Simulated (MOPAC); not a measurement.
Job for MOPAC: AM1 on C5H8 (SMILES C1CC12CC2).

```
AM1 1SCF PRECISE CHARGE=0 THREADS=1
C5H8

C     -1.08254556 1     0.88308087 1    -0.47948875 1
C     -1.38911820 1    -0.36288270 1     0.34687167 1
C      0.00000033 1    -0.00001912 1    -0.00002384 1
C      1.18354024 1    -0.67189244 1    -0.57401537 1
C      1.28813121 1     0.15169314 1     0.70663105 1
H     -1.33910008 1     0.86241693 1    -1.53147703 1
H     -1.21406809 1     1.84615378 1    -0.00187350 1
H     -1.72199782 1    -0.21817587 1     1.36725235 1
H     -1.84702946 1    -1.20187697 1    -0.16237366 1
H      1.62699139 1    -0.26027047 1    -1.47226015 1
H      1.26081249 1    -1.74849750 1    -0.48527264 1
H      1.80027498 1     1.10425414 1     0.64952445 1
H      1.43410859 1    -0.38398379 1     1.63650541 1
```

Output:

```
*******************************************************************************
 **                                                                           **
 **                              MOPAC v23.2.5                                **
 **                                                                           **
 *******************************************************************************
 ** MOPAC's Digital Object Identifier: https://doi.org/10.5281/zenodo.6511958 **
 **                                                                           **
 ** Please cite the open-source release paper for use of this MOPAC version:  **
 ** J. E. Moussa and J. J. P. Stewart (2026)                                  **
 ** MOPAC: An open-source semiempirical molecular orbital program             **
 ** J. Open Source Softw., 11(119), 8025, https://doi.org/10.21105/joss.08025 **
 *******************************************************************************

                              AM1 CALCULATION RESULTS

 *******************************************************************************
 *  AM1        - The AM1 Hamiltonian to be used
 *
 *
 *
 *                 CHARGE ON SYSTEM = 0
 *
 *
 *
 *  PRECISE    - TIGHTER CRITERIA TO BE USED
 *  1SCF       - DO 1 SCF AND THEN STOP
 *  THREADS=1  - MULTI-THREADING NOT USED
 *  T=         - A TIME OF 172800.0 SECONDS REQUESTED
 *  DUMP=N     - RESTART FILE WRITTEN EVERY 7200.0 SECONDS REQUESTED
 *******************************************************************************
AM1 1SCF PRECISE CHARGE=0 THREADS=1
 C5H8

   ATOM   CHEMICAL          X               Y               Z
  NUMBER   SYMBOL      (ANGSTROMS)     (ANGSTROMS)     (ANGSTROMS)

     1       C         -1.08254556  *   0.88308087  *  -0.47948875  *
     2       C         -1.38911820  *  -0.36288270  *   0.34687167  *
     3       C          0.00000033  *  -0.00001912  *  -0.00002384  *
     4       C          1.18354024  *  -0.67189244  *  -0.57401537  *
     5       C          1.28813121  *   0.15169314  *   0.70663105  *
     6       H         -1.33910008  *   0.86241693  *  -1.53147703  *
     7       H         -1.21406809  *   1.84615378  *  -0.00187350  *
     8       H         -1.72199782  *  -0.21817587  *   1.36725235  *
     9       H         -1.84702946  *  -1.20187697  *  -0.16237366  *
    10       H          1.62699139  *  -0.26027047  *  -1.47226015  *
    11       H          1.26081249  *  -1.74849750  *  -0.48527264  *
    12       H          1.80027498  *   1.10425414  *   0.64952445  *
    13       H          1.43410859  *  -0.38398379  *   1.63650541  *



          CARTESIAN COORDINATES

    NO.       ATOM           X           Y           Z

     1         C         -1.0825      0.8831     -0.4795
     2         C         -1.3891     -0.3629      0.3469
     3         C          0.0000     -0.0000     -0.0000
     4         C          1.1835     -0.6719     -0.5740
     5         C          1.2881      0.1517      0.7066
     6         H         -1.3391      0.8624     -1.5315
     7         H         -1.2141      1.8462     -0.0019
     8         H         -1.7220     -0.2182      1.3673
     9         H         -1.8470     -1.2019     -0.1624
    10         H          1.6270     -0.2603     -1.4723
    11         H          1.2608     -1.7485     -0.4853
    12         H          1.8003      1.1043      0.6495
    13         H          1.4341     -0.3840      1.6365

  H: (AM1): M.J.S. DEWAR ET AL, J. AM. CHEM. SOC. 107 3902-3909 (1985)
  C: (AM1): M.J.S. DEWAR ET AL, J. AM. CHEM. SOC. 107 3902-3909 (1985)

           Empirical Formula: C5 H8  =    13 atoms



      MOLECULAR POINT GROUP   :   D2d


      RHF CALCULATION, NO. OF DOUBLY OCCUPIED LEVELS = 14


 -------------------------------------------------------------------------------
 AM1 1SCF PRECISE CHARGE=0 THREADS=1
 C5H8



     1SCF WAS SPECIFIED, SO BFGS WAS NOT USED
     SCF FIELD WAS ACHIEVED


                              AM1 CALCULATION
                                                       MOPAC v23.2.5 Linux




          FINAL HEAT OF FORMATION =         52.55872 KCAL/MOL =     219.90567 KJ/MOL


          COSMO AREA              =        119.21 SQUARE ANGSTROMS
          COSMO VOLUME            =        105.94 CUBIC ANGSTROMS

          IONIZATION POTENTIAL    =         10.947280 EV
          HOMO LUMO ENERGIES (EV) =        -10.947  2.876
          NO. OF FILLED LEVELS    =         14
          MOLECULAR WEIGHT        =         68.1182         POINT GROUP:  D2d

          MOLECULAR DIMENSIONS (Angstroms)

            Atom       Atom       Distance
            H    10    H     8     4.39094
            H    13    H     6     4.39023
            H     7    H    11     3.07701


          SCF CALCULATIONS        =          1





   ATOM   CHEMICAL          X               Y               Z
  NUMBER   SYMBOL      (ANGSTROMS)     (ANGSTROMS)     (ANGSTROMS)

     1       C         -1.08254556  *   0.88308087  *  -0.47948875  *
     2       C         -1.38911820  *  -0.36288270  *   0.34687167  *
     3       C          0.00000033  *  -0.00001912  *  -0.00002384  *
     4       C          1.18354024  *  -0.67189244  *  -0.57401537  *
     5       C          1.28813121  *   0.15169314  *   0.70663105  *
     6       H         -1.33910008  *   0.86241693  *  -1.53147703  *
     7       H         -1.21406809  *   1.84615378  *  -0.00187350  *
     8       H         -1.72199782  *  -0.21817587  *   1.36725235  *
     9       H         -1.84702946  *  -1.20187697  *  -0.16237366  *
    10       H          1.62699139  *  -0.26027047  *  -1.47226015  *
    11       H          1.26081249  *  -1.74849750  *  -0.48527264  *
    12       H          1.80027498  *   1.10425414  *   0.64952445  *
    13       H          1.43410859  *  -0.38398379  *   1.63650541  *

                             CARTESIAN COORDINATES

   1    C       -1.082545560     0.883080870    -0.479488750
   2    C       -1.389118200    -0.362882700     0.346871670
   3    C        0.000000330    -0.000019120    -0.000023840
   4    C        1.183540240    -0.671892440    -0.574015370
   5    C        1.288131210     0.151693140     0.706631050
   6    H       -1.339100080     0.862416930    -1.531477030
   7    H       -1.214068090     1.846153780    -0.001873500
   8    H       -1.721997820    -0.218175870     1.367252350
   9    H       -1.847029460    -1.201876970    -0.162373660
  10    H        1.626991390    -0.260270470    -1.472260150
  11    H        1.260812490    -1.748497500    -0.485272640
  12    H        1.800274980     1.104254140     0.649524450
  13    H        1.434108590    -0.383983790     1.636505410


           Empirical Formula: C5 H8  =    13 atoms



      MOLECULAR POINT GROUP   :   D2d


                  EIGENVALUES
 -40.26985 -33.61817 -23.57824 -23.57817 -20.19155 -16.07868 -16.07864 -15.96228
 -12.62339 -12.58072 -12.30732 -11.14031 -11.14022 -10.94728   2.87645   2.87651
   3.83070   3.92616   3.92617   4.62497   4.78905   4.78905   4.89975   4.89976
   5.01397   5.10308   5.18645   5.24287


              NET ATOMIC CHARGES AND DIPOLE CONTRIBUTIONS

  ATOM NO.   TYPE          CHARGE      No. of ELECS.   s-Pop       p-Pop
    1          C          -0.175287        4.1753     1.21389     2.96140
    2          C          -0.175286        4.1753     1.21389     2.96140
    3          C          -0.184148        4.1841     1.17654     3.00761
    4          C          -0.175281        4.1753     1.21389     2.96139
    5          C          -0.175291        4.1753     1.21389     2.96140
    6          H           0.110662        0.8893     0.88934
    7          H           0.110661        0.8893     0.88934
    8          H           0.110662        0.8893     0.88934
    9          H           0.110661        0.8893     0.88934
   10          H           0.110662        0.8893     0.88934
   11          H           0.110661        0.8893     0.88934
   12          H           0.110662        0.8893     0.88934
   13          H           0.110662        0.8893     0.88934
 DIPOLE           X         Y         Z       TOTAL
 POINT-CHG.     0.000     0.000     0.000     0.000
 HYBRID        -0.000    -0.000    -0.000     0.000
 SUM           -0.000     0.000     0.000     0.000


          ATOMIC ORBITAL ELECTRON POPULATIONS

     Atom    s        px        py        pz
    1  C   1.21389   1.00867   0.95006   1.00266
    2  C   1.21389   0.95847   0.99300   1.00992
    3  C   1.17654   0.87572   1.06191   1.06998
    4  C   1.21389   0.99527   0.99040   0.97572
    5  C   1.21389   0.97816   1.01878   0.96446
    6  H   0.88934
    7  H   0.88934
    8  H   0.88934
    9  H   0.88934
   10  H   0.88934
   11  H   0.88934
   12  H   0.88934
   13  H   0.88934

 **********************
 *                    *
 * JOB ENDED NORMALLY *
 *                    *
 **********************




 == MOPAC DONE ==
```

The run finished.

Cost: very roughly 0.03 core-seconds.
